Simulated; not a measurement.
Process, species as SMILES: C[Si](F)(F)F → [CH2][Si](F)(F)F + H atom (the C-H bond at the site shown breaks; other sites are not compared here)
Structures are relaxed separately at B3LYP-D3(BJ)/def2-TZVP, one conformer each, not searched for the lowest. Frequencies are from the program.

Wanted: bond dissociation energy (enthalpy at 298 K, with B3LYP-D3(BJ) rigid-rotor harmonic-oscillator terms), in kcal/mol. Correlated levels leave the core frozen unless marked. Open shells are spin-unrestricted. No spin-orbit coupling. No relativistic terms. Basis-set limits of correlation are two-point, X^-3; Hartree-Fock from the larger set (for Q and 5 zeta extrapolated as (X+1)exp(-9√X)).

Level to compare with: CCSD(T)/CBS(cc-pV(Q+d)Z,cc-pV(5+d)Z), 103.0 kcal/mol. It is a level with limits of its own, and the differences hold the functionals' basis error too.

Rank these functionals by how close they come to CCSD(T)/CBS(cc-pV(Q+d)Z,cc-pV(5+d)Z), closest first: r2SCAN0/def2-TZVPD; HSE06/def2-TZVPD; B97M-V/def2-TZVPD.

B97M-V/def2-TZVPD (meta-GGA with VV10, 101.6 kcal/mol, difference -1.4), HSE06/def2-TZVPD (screened hybrid, 99.8 kcal/mol, difference -3.2), r2SCAN0/def2-TZVPD (hybrid meta-GGA, 98.2 kcal/mol, difference -4.8)
